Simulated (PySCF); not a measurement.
Gas-phase reaction: H2S2 = S2 + 2 H

Computed with PySCF (xtb for GFN2) and rigid-rotor harmonic-oscillator thermochemistry at 1 bar. † marks an energy on the PBE0/def2-TZVP geometry and frequencies; other levels use their own. Open shells (unrestricted): S2 (multiplicity 3), H (multiplicity 2); the rest are closed-shell singlets. GFN2 has no spin-polarisation term. No R ln 2 is added for the mirror-image form of H2S2. The harmonic model lacks anharmonicity and excited electronic states, which grow with temperature; levels with a mode under 35 cm⁻¹ are left out. Internal rotation in H2S2 is treated as a harmonic vibration of one conformer, which makes the entropy rough.

ΔH° and ΔS° at 298 K: GFN2-xTB 626 kJ, 203 J/K; HF/def2-TZVP† 397 kJ, 206 J/K; PBE/def2-TZVP† 513 kJ, 206 J/K; PBE0/def2-TZVP 522 kJ, 206 J/K; ωB97X-V/def2-TZVP† 547 kJ, 206 J/K.

With the heat capacities included, give log10 K (1 bar) at 1000, 1200, 1400, 1600, 2000 K from GFN2-xTB, HF/def2-TZVP†, PBE/def2-TZVP†, PBE0/def2-TZVP, ωB97X-V/def2-TZVP†.


| T (K) | GFN2-xTB | HF/def2-TZVP† | PBE/def2-TZVP† | PBE0/def2-TZVP | ωB97X-V/def2-TZVP† |
|---|---|---|---|---|---|
| 1000 | -21.6 | -9.4 | -15.5 | -16.0 | -17.3 |
| 1200 | -16.1 | -5.9 | -10.9 | -11.3 | -12.4 |
| 1400 | -12.1 | -3.3 | -7.7 | -8.0 | -8.9 |
| 1600 | -9.1 | -1.4 | -5.2 | -5.5 | -6.3 |
| 2000 | -5.0 | 1.3 | -1.8 | -2.0 | -2.6 |
